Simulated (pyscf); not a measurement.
PySCF, gas phase, ωB97X-D3(BJ)/def2-SVP geometries.

Question: Estimate the classical barrier height and the reaction energy of `[CH3][Al]([NH2])[NH2]` + `[SiH3][SiH3]` → `[NH2][AlH][NH2]` + `[CH3][SiH2][SiH3]` at ωB97M-D3(BJ)/def2-TZVP. The step runs on the singlet surface, breaks Al–C, H–Si and forms Al–H, C–Si; take the separated reactants as zero.

Answer: ΔE‡ = 28.1 kcal/mol, ΔE = +0.7 kcal/mol. Zero-point energy shifts the barrier by +2.4 kcal/mol. It is a four-centre exchange, with an imaginary mode of 367i cm⁻¹. On the reactant side the descent ends in a complex (not fully relaxed), 5.4 kcal/mol under the separated species and 28.7 kcal/mol under the saddle at ωB97X-D3(BJ)/def2-TZVP. At the saddle there is also a short Al–Si contact that neither side keeps. At ωB97X-D3(BJ)/def2-TZVP the barrier from the zero used here is 23.3 kcal/mol. This is the saddle that the search found; another between the same sides may lie lower.
